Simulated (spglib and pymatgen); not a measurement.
```
CELL_PARAMETERS angstrom
      5.36157     0.00000     0.00000
      0.00000     5.36157     0.00000
      0.00000     0.00000     9.34556
ATOMIC_POSITIONS crystal
  Cd 0.00000 0.00000 0.50000
  Cd 0.50000 0.50000 0.50000
  Te 0.50000 0.00000 0.75551
  Te 0.00000 0.50000 0.24449
  Mo 0.50000 0.00000 0.18636
  Mo 0.00000 0.50000 0.81364
  O  0.68206 0.18206 0.07290
  O  0.18206 0.31794 0.92710
  O  0.31794 0.81794 0.07290
  O  0.81794 0.68206 0.92710
  O  0.19197 0.69197 0.37772
  O  0.69197 0.80803 0.62228
  O  0.80803 0.30803 0.37772
  O  0.30803 0.19197 0.62228
  O  0.78120 0.28120 0.71458
  O  0.28120 0.21880 0.28542
  O  0.21880 0.71880 0.71458
  O  0.71880 0.78120 0.28542
```

### Question
Give the reciprocal lattice vectors (with 2π) and the volume of the Brillouin zone.

### Answer
rows in 1/Å:
```
1.1719  0.0000  0.0000
0.0000  1.1719  0.0000
0.0000  0.0000  0.6723
```

Zone volume 0.9233 Å⁻³.

### Question
How many irreducible k-points remain of a Γ-centred 4×4×4 mesh, with time reversal?

### Answer
18 of 64.

Structure: Materials Project mp-555560, relaxed with DFT. By spglib and pymatgen, symprec 0.01 Å.
